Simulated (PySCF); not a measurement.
Lewis adducts of B(F)3. Gas-phase values, no solvent. One relaxed conformer stands for each flexible species; it need not be the lowest. Strings in code marks are SMILES.

These are PBE-D3(BJ)/def2-TZVP // PBE-D3(BJ)/def2-SVP (PySCF) values and carry that method's errors. Delta-SCF ions had no search for a lower state. Excitations are Tamm–Dancoff values on a coarser integration grid. The basis has no diffuse functions, so Rydberg states are missing or too high.

| species | T1 excitation (TDA) (eV) | vertical ionisation energy (Delta-SCF) (eV) | HOMO (eV) | LUMO (eV) |
|---|---|---|---|---|
| adduct with NH3 | 7.01 | 12.06 | -8.11 | -1.08 |
| adduct with H2O ([B(F)3(H2O)]) | 7.51 | – | -8.79 | -1.26 |
| free base H2O (`O`) | – | 12.65 | -6.96 | -0.13 |
| free base N(CH3)3 (`CN(C)C`) | 5.01 | 8.16 | -4.78 | – |
| adduct with O(CH3)2 | 7.47 | – | -7.83 | -0.17 |
| adduct with pyridine ([B(F)3(pyridine)]) | 4.17 | – | -7.82 | -3.27 |
| free base CH3CN (`CC#N`) | – | 12.00 | -8.01 | -0.41 |
| adduct with CH3OH | 7.39 | – | -8.49 | -0.91 |
